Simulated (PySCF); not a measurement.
Gas-phase reaction: 2 Al(CH3)2Cl + 4 CH2 ⇌ 2 AlH(CH3)2 + 2 CH2Cl + C2H2 (acetylene)

Computed with PySCF and rigid-rotor harmonic-oscillator thermochemistry at 1 bar. † marks an energy on the PBE0/def2-TZVP geometry and frequencies; other levels use their own. MP2 freezes the core. 6-31G* has spherical d functions here. Open shells (unrestricted): CH2 (multiplicity 3), CH2Cl (multiplicity 2); the rest are closed-shell singlets. B3LYP is the form with VWN-RPA correlation. Al(CH3)2Cl, AlH(CH3)2, CH2Cl: computed as isolated molecules; such fragments, hydroxides, amides, oligomers or adducts are transient or little studied in the gas. MP2 isn't extrapolated to the basis-set limit. Warning, point group unlike the PBE0 one: CH2Cl (HF/6-31G*).

```csv
level,"ΔH°(298 K), kJ"
B3LYP/def2-TZVP†,…
BLYP/def2-TZVP†,-634
HF/6-31G*,-144
M06-2X/def2-TZVP†,…
MP2/def2-TZVPP†,…
PBE0/def2-SVP†,-545
r2SCAN/def2-TZVP†,…
ωB97X-V/def2-TZVP†,-623
```

Task: What belongs in the gaps?

Result: 
- B3LYP/def2-TZVP†, ΔH°(298 K), kJ: -599
- M06-2X/def2-TZVP†, ΔH°(298 K), kJ: -545
- MP2/def2-TZVPP†, ΔH°(298 K), kJ: -570
- r2SCAN/def2-TZVP†, ΔH°(298 K), kJ: -514
